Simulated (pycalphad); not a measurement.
Computed with pycalphad from the COST 507 light-alloy database (1999), at 1 atm. The data set is of 1999 and partly superseded. Not assessed as a whole: an extrapolation from subsystems, which can miss ternary compounds. Phase fractions are per mole of atoms.

### Question
Give the equilibrium state of Al-6.08Cu-5.37Fe (at.%) at 750 K.

### Answer
FCC_A1, fraction 0.610, with 1.3 Cu, <0.01 Fe at.%; AL13FE4, fraction 0.227, with no Cu, 23.6 Fe at.%; ALCU_THETA, fraction 0.163, with 32.3 Cu, no Fe at.%.

### Question
Give the equilibrium state of Al-6.08Cu-5.37Fe (at.%) at 1100 K.

### Answer
LIQUID, fraction 0.851, with 7.1 Cu, 2.1 Fe at.%; AL13FE4, fraction 0.149, with no Cu, 24.0 Fe at.%.

Database names, with the compositions (at.%) that they take in these runs: AL13FE4: Al 76 Fe 24; ALCU_THETA: Al 67 Cu 32. FCC_A1 is fcc. An entry "none" or "no" means that the model of the phase leaves that element out.
